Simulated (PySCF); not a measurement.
Gas-phase reaction: 2 (CH₃)₂Si = 2 SiH₂ + H₂ + 2 C₂H₃ (vinyl)

Method: PySCF energies (xtb for GFN2) plus ideal-gas RRHO corrections (1 bar). † marks an energy on the PBE0/def2-TZVP geometry and frequencies; other levels use their own. Open shells (unrestricted): C₂H₃ (vinyl) (multiplicity 2); the rest are closed-shell singlets. GFN2 has no spin-polarisation term. No R ln 2 is added for the mirror-image form of (CH₃)₂Si. (CH₃)₂Si: computed as isolated molecules; such fragments, hydroxides, amides, oligomers or adducts are transient or little studied in the gas. The harmonic model lacks anharmonicity and excited electronic states, which grow with temperature; levels with a mode under 35 cm⁻¹ are left out. Internal rotation in (CH₃)₂Si is treated as a harmonic vibration of one conformer, which makes the entropy rough.

ΔH° and ΔS° at 298 K: GFN2-xTB 806 kJ, 402 J/K; PBE0/def2-SVP† 867 kJ, 419 J/K; PBE0/def2-TZVP 856 kJ, 419 J/K; r2SCAN/def2-TZVP† 832 kJ, 419 J/K.

### Question
With the heat capacities included, give log10 K (1 bar) at 500, 1200, 1400, 1600, 1800 K from GFN2-xTB, PBE0/def2-SVP†, PBE0/def2-TZVP, r2SCAN/def2-TZVP†.

### Answer
| T (K) | GFN2-xTB | PBE0/def2-SVP† | PBE0/def2-TZVP | r2SCAN/def2-TZVP† |
|---|---|---|---|---|
| 500 | -63.1 | -68.6 | -67.5 | -65.0 |
| 1200 | -13.7 | -15.8 | -15.4 | -14.3 |
| 1400 | -8.7 | -10.5 | -10.1 | -9.2 |
| 1600 | -5.0 | -6.5 | -6.2 | -5.4 |
| 1800 | -2.1 | -3.5 | -3.2 | -2.5 |
